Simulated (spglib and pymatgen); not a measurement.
Simulated powder pattern, Cu Kα, λ = 1.54184 Å (kinematic, ideal powder, no thermal factors, no anomalous dispersion; the 14 strongest lines at most, above 1 %, up to 2θ = 90°):

```csv
2θ (°),I/Imax (%)
20.43,16
27.81,100
29.97,84
30.31,40
34.99,21
35.60,23
40.72,11
41.14,12
43.81,19
46.98,21
51.95,12
53.62,11
59.71,20
70.54,10
```

Problem. Which structure gives this pattern?
A) PrPO4, I4₁/amd, origin choice 1 (No. 141), a = b = 7.1445 Å, c = 6.2565 Å, α = β = γ = 90.00°
B) Zr6P2O, C2/m (No. 12), a = 10.8161 Å, b = 3.5321 Å, c = 8.3780 Å, α = γ = 90.00°, β = 91.96°
C) Cu2P2O7, C2 (No. 5), a = 7.0044 Å, b = 8.1931 Å, c = 4.6315 Å, α = γ = 90.00°, β = 110.16°
D) Cu(PO3)2, C2/c (No. 15), a = 12.6841 Å, b = 8.0537 Å, c = 9.5106 Å, α = γ = 90.00°, β = 118.59°

Solution. C, Cu2P2O7, C2 (No. 5), a = 7.0044 Å, b = 8.1931 Å, c = 4.6315 Å, α = γ = 90.00°, β = 110.16°

Other candidates: Zr6P2O, DFT-relaxed, Materials Project mp-1215342; Cu(PO3)2, DFT-relaxed, Materials Project mp-17224; PrPO4, DFT-relaxed, Materials Project mp-1102008.

The structure is the DFT-relaxed one (GGA, GGA+U or r2SCAN) of Materials Project entry mp-1225821. By spglib and pymatgen, symprec 0.01 Å.
